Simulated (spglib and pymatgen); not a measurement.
## CsEu2I5 in P2₁/c

```cif
data_Cs4Eu8I20
_chemical_formula_sum 'Cs4 Eu8 I20'
_space_group_name_H-M_alt 'P21/c'
_space_group_IT_number 14
_space_group_name_Hall '-P 2ybc'
_cell_length_a 10.24978
_cell_length_b 9.13382
_cell_length_c 14.38680
_cell_angle_alpha 90.000
_cell_angle_beta 90.421
_cell_angle_gamma 90.000
loop_
_space_group_symop_operation_xyz
  'x, y, z'
  '-x, -y, -z'
  '-x, y+1/2, -z+1/2'
  'x, -y+1/2, z+1/2'
loop_
_atom_site_label
_atom_site_type_symbol
_atom_site_symmetry_multiplicity
_atom_site_Wyckoff_symbol
_atom_site_fract_x
_atom_site_fract_y
_atom_site_fract_z
_atom_site_occupancy
Cs1 Cs 4 e 0.49270 0.05830 0.16700 1
Eu1 Eu 4 e 0.00300 0.52770 0.31960 1
Eu2 Eu 4 e 0.24410 0.57370 0.00670 1
I1 I 4 e 0.21150 0.34080 0.18330 1
I2 I 4 e 0.78030 0.31330 0.21580 1
I3 I 4 e 0.46250 0.17510 0.42530 1
I4 I 4 e 0.04290 0.16220 0.40150 1
I5 I 4 e 0.20690 0.95390 0.00350 1
```

Question: Do the factor-group analysis of the Γ-point phonons.

Answer: Point group 2/m, 32 atoms in the primitive cell, 96 modes. Γ = 24Ag + 24Bg + 24Au + 24Bu. Acoustic: Au + 2Bu. IR active: 23Au + 22Bu. Raman active: 24Ag + 24Bg. Silent: none. (Labels as in phonopy's character tables, standard setting.)

Structure: Materials Project mp-29613, relaxed with DFT. By spglib and pymatgen, symprec 0.01 Å.
